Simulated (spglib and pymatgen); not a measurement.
The cell below is in an arbitrary setting: basis, origin, orientation and order of atoms are not standard.

```yaml
crystal:
  lattice:
    - [13.11521, 0.00000, 9.43165]
    - [-6.55760, 3.83157, 9.43165]
    - [-6.55760, -3.83157, -9.43165]
  atoms:
    - { symbol: Al, position: [0.52053, 0.87884, 0.31947] }
    - { symbol: Al, position: [0.59455, 0.16647, 0.38578] }
    - { symbol: Al, position: [0.23989, 0.69442, 0.35441] }
    - { symbol: Al, position: [0.86807, 0.90556, 0.19373] }
    - { symbol: Al, position: [0.96622, 0.20826, 0.41939] }
    - { symbol: Al, position: [0.14458, 0.71538, 0.60487] }
    - { symbol: Al, position: [0.89235, 0.66770, 0.48015] }
    - { symbol: Al, position: [0.14458, 0.04744, 0.93693] }
    - { symbol: Al, position: [0.75655, 0.99747, 0.87878] }
    - { symbol: Al, position: [0.79420, 0.69706, 0.58655] }
    - { symbol: Al, position: [0.16587, 0.40679, 0.28810] }
    - { symbol: Al, position: [0.52053, 0.08474, 0.52537] }
    - { symbol: Al, position: [0.79420, 0.36500, 0.25449] }
    - { symbol: Al, position: [0.61584, 0.85788, 0.06901] }
    - { symbol: Al, position: [0.96622, 0.87620, 0.08733] }
    - { symbol: Al, position: [0.00387, 0.57579, 0.79510] }
    - { symbol: Al, position: [0.23989, 0.48852, 0.14851] }
    - { symbol: Al, position: [0.61584, 0.52582, 0.73695] }
    - { symbol: Ce, position: [0.46201, 0.03987, 0.92198] }
    - { symbol: Ce, position: [0.29841, 0.20807, 0.42658] }
    - { symbol: Ce, position: [0.46201, 0.36519, 0.24730] }
    - { symbol: Ce, position: [0.29841, 0.53339, 0.75190] }
    - { symbol: Rh, position: [0.88021, 0.45836, 0.00867] }
    - { symbol: Rh, position: [0.88021, 0.11490, 0.66521] }
    - { symbol: Rh, position: [0.38021, 0.95836, 0.50867] }
    - { symbol: Rh, position: [0.38021, 0.61490, 0.16521] }
    - { symbol: Rh, position: [0.88021, 0.78663, 0.33694] }
    - { symbol: Rh, position: [0.38021, 0.28663, 0.83694] }
```

Reduce this cell to its standard setting and name the space group.

Orthorhombic, point group mmm, Pearson symbol oS56; the primitive cell holds 28 atoms. Sites, in one of the equivalent choices of origin:

Space group Cmcm (No. 63); a = 13.115 Å, b = 7.663 Å, c = 9.432 Å, α = 90.00°, β = 90.00°, γ = 90.00°

| atom | site | symmetry | x | y | z |
|---|---|---|---|---|---|
| Ce | 8g | ..m | 0.3373 | 0.3341 | 0.2500 |
| Al | 16h | 1 | 0.1660 | 0.1696 | 0.0748 |
| Al | 8f | m.. | 0.0000 | 0.6655 | 0.0453 |
| Al | 4c | m2m | 0.0000 | 0.1311 | 0.2500 |
| Al | 8g | ..m | 0.1029 | 0.4452 | 0.2500 |
| Rh | 8e | 2.. | 0.3283 | 0.0000 | 0.0000 |
| Rh | 4a | 2/m.. | 0.0000 | 0.0000 | 0.0000 |

The structure is the DFT-relaxed one (GGA, GGA+U or r2SCAN) of Materials Project entry mp-1213916. (spglib and pymatgen; tolerance 0.01 Å.)
